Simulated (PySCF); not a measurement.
Gas-phase reaction: H2BNH2 + 3 F → B + 3 HF + NH

Method: PySCF energies (xtb for GFN2) plus ideal-gas RRHO corrections (1 bar). † marks an energy on the PBE0/def2-TZVP geometry and frequencies; other levels use their own. 6-31G* has spherical d functions here. Open shells (unrestricted): F (multiplicity 2), B (multiplicity 2), NH (multiplicity 3); the rest are closed-shell singlets. GFN2 has no spin-polarisation term. Spin-orbit splitting is ignored; it lowers the true energy and changes the entropy of F, B. H2BNH2: computed as isolated molecules; such fragments, hydroxides, amides, oligomers or adducts are transient or little studied in the gas.

BLYP/def2-TZVP† gives ΔH°(298 K) = -23 kJ.

**Question.** What do ωB97M-V/def2-TZVP†, HF/6-31G*, GFN2-xTB give?

**Answer.** ωB97M-V/def2-TZVP†: 12 kJ; HF/6-31G*: 227 kJ; GFN2-xTB: 631 kJ. For scale, ΔH°(298 K) is -23 kJ at this level, 12 kJ at ωB97M-V/def2-TZVP†, and runs from -67 to 631 kJ over the 20 levels computed.
